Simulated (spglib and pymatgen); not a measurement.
```cif
data_Ho4O32Rb4W8
_chemical_formula_sum 'Rb4 Ho4 W8 O32'
_space_group_name_H-M_alt 'C2/c'
_space_group_IT_number 15
_space_group_name_Hall '-C 2yc'
_cell_length_a 10.89154
_cell_length_b 10.61658
_cell_length_c 7.49555
_cell_angle_alpha 90.000
_cell_angle_beta 130.057
_cell_angle_gamma 90.000
loop_
_space_group_symop_operation_xyz
  'x, y, z'
  '-x, -y, -z'
  '-x, y, -z+1/2'
  'x, -y, z+1/2'
  'x+1/2, y+1/2, z'
  '-x+1/2, -y+1/2, -z'
  '-x+1/2, y+1/2, -z+1/2'
  'x+1/2, -y+1/2, z+1/2'
loop_
_atom_site_label
_atom_site_type_symbol
_atom_site_symmetry_multiplicity
_atom_site_Wyckoff_symbol
_atom_site_fract_x
_atom_site_fract_y
_atom_site_fract_z
_atom_site_occupancy
Rb1 Rb 4 e 0.00000 0.19950 0.75000 1
Ho1 Ho 4 e 0.00000 0.22386 0.25000 1
W1 W 8 f 0.19482 0.49470 0.21883 1
O1 O 8 f 0.31212 0.06757 0.05917 1
O2 O 8 f 0.21679 0.15678 0.62219 1
O3 O 8 f 0.01947 0.38963 0.46522 1
O4 O 8 f 0.13020 0.08533 0.19283 1
```

Problem. With the formal charges Rb +1, Ho +3, W +6, O -2, give the electrostatic site potentials and the Ewald energy per formula unit.

Solution. Ewald energy -614.94 eV per RbHo(WO4)2 (-59333 kJ/mol). Potentials: Rb (4e) -12.99 V, Ho (4e) -33.48 V, W (8f) -58.51 V, O (8f at 0.312, 0.068, 0.059) 28.34 V, O (8f at 0.217, 0.157, 0.622) 23.29 V, O (8f at 0.019, 0.390, 0.465) 28.46 V, O (8f at 0.130, 0.085, 0.193) 23.50 V (zero of potential: the cell average). This is the point-charge term alone, without repulsion, polarisation or covalency.

Structure: Materials Project mp-1209334, relaxed with DFT. (spglib and pymatgen; tolerance 0.01 Å.)
